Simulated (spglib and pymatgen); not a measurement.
# Ta2Ni in I4/mcm

Space group I4/mcm (No. 140); a = b = 6.1962 Å, c = 4.8392 Å, α = β = γ = 90.00°

```
atom  site  symmetry       x       y       z
----  ----  --------  ------  ------  ------
Ta      8h      m.2m  0.1590  0.3410  0.0000
Ni      4a       422  0.0000  0.0000  0.2500
```

Describe the stacking of atomic layers parallel to (001) and the surface mesh of an ideal cut.

Surface mesh 6.196 Å × 6.196 Å, angle 90.0°, area 38.39 Å². The stacking repeats (up to a lateral shift) every 2.420 Å. Layers (atoms within 0.1 Å grouped), per mesh:

| layer | height (Å) | atoms | gap to next (Å) |
|---|---|---|---|
| 1 | 0.00 | Ta4 | 1.21 |
| 2 | 1.21 | Ni2 | 1.21 |

Structure: Materials Project mp-1867, relaxed with DFT. Analysis: spglib and pymatgen, 0.01 Å.
